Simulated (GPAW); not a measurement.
## Identify the compound from its spectrum

Method: GPAW, LDA, RPA, without spin-orbit coupling, line width 0.1 eV (Lorentzian); metals get a typed carrier damping. The response is along the first axis of the cell.

(E (eV), Im ε): (0.00, 0.00), (0.50, 0.01), (1.00, 0.02), (1.50, 0.04), (2.00, 0.05), (2.50, 0.08), (3.00, 0.13), (3.50, 0.42), (4.00, 1.08), (4.50, 2.28), (5.00, 6.33), (5.50, 10.88), (6.00, 15.35), (6.50, 7.58), (7.00, 5.49), (7.50, 5.35), (8.00, 6.47)

To which candidate does it belong?
A. MgS (Fm-3m)
B. BaS (Fm-3m)
C. MgTe (F-43m)

A. MgS (Fm-3m): ε∞ = 5.22 along the first axis, strongest peak along the first axis at 6.00 eV. The others: BaS (Fm-3m), ε∞ = 4.78 along the first axis, strongest peak along the first axis at 6.57 eV; MgTe (F-43m), ε∞ = 5.17 along the first axis, strongest peak along the first axis at 4.53 eV.

Wall times in the study that this comes from, which may hold more runs than are used here (GPAW, LDA, 2 atoms), on shared hosts:

| run | formula | k-mesh | cutoff | local-field cutoff | hardware | wall time |
| --- | --- | --- | --- | --- | --- | --- |
| SCF | MgS | 7×7×7 | 400 eV | – | 1 thread of Arm Neoverse V1 | 4.8 s |
| states at fixed density | MgS | 13×13×13 | 400 eV | – | 1 thread of Arm Neoverse V1 | 39 s |
| dielectric function | MgS | 13×13×13 | 400 eV | 80 eV | 1 thread of Arm Neoverse V1 | 8.8 s |
| states at fixed density | MgS | 8×8×8 | 400 eV | – | 1 thread of Arm Neoverse V1 | 15 s |
| SCF | BaS | 6×6×6 | 400 eV | – | 1 thread of Arm Neoverse V2 | 3.9 s |
| states at fixed density | BaS | 16×16×16 | 400 eV | – | 1 thread of Arm Neoverse V2 | 2.8 min |
| dielectric function | BaS | 16×16×16 | 400 eV | 50 eV | 1 thread of Arm Neoverse V2 | 20 s |
| states at fixed density | BaS | 8×8×8 | 400 eV | – | 1 thread of Arm Neoverse V2 | 37 s |
| SCF | MgTe | 6×6×6 | 450 eV | – | 1 thread of Arm Neoverse V2 | 4.6 s |
| states at fixed density | MgTe | 16×16×16 | 450 eV | – | 1 thread of Arm Neoverse V2 | 3.6 min |
| dielectric function | MgTe | 16×16×16 | 450 eV | 50 eV | 1 thread of Arm Neoverse V2 | 22 s |
| states and momentum matrix elements | MgTe | 8×8×8 | 450 eV | – | 1 thread of Arm Neoverse V2 | 1.8 min |

Each time is that of one step. Some steps read the files of earlier runs, which need not all be listed here.
